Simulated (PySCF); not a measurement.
Gas-phase reaction: 3 SiCl₄ + 3 O + Si₃O₃ ⇌ 6 SiOCl₂

Computed with PySCF and rigid-rotor harmonic-oscillator thermochemistry at 1 bar. † marks an energy on the PBE0/def2-TZVP geometry and frequencies; other levels use their own. Open shells (unrestricted): O (multiplicity 3); the rest are closed-shell singlets. Spin-orbit splitting is ignored; it lowers the true energy and changes the entropy of O. Si₃O₃, SiOCl₂: computed as isolated molecules; such fragments, hydroxides, amides, oligomers or adducts are transient or little studied in the gas.

| level | ΔH°(298 K), kJ |
|---|---|
| BLYP/def2-TZVP† | ? |
| PBE/def2-SVP | -826 |
| PBE0/def2-QZVP† | -731 |
| PBE0/def2-SVP† | -593 |
| PBE0/def2-TZVP | ? |
| LDA/def2-TZVP† | ? |
| ωB97X-V/def2-TZVP† | -699 |

Problem. Fill in the missing entries.

Solution. 
- BLYP/def2-TZVP†, ΔH°(298 K), kJ: -921
- PBE0/def2-TZVP, ΔH°(298 K), kJ: -719
- LDA/def2-TZVP†, ΔH°(298 K), kJ: -1086
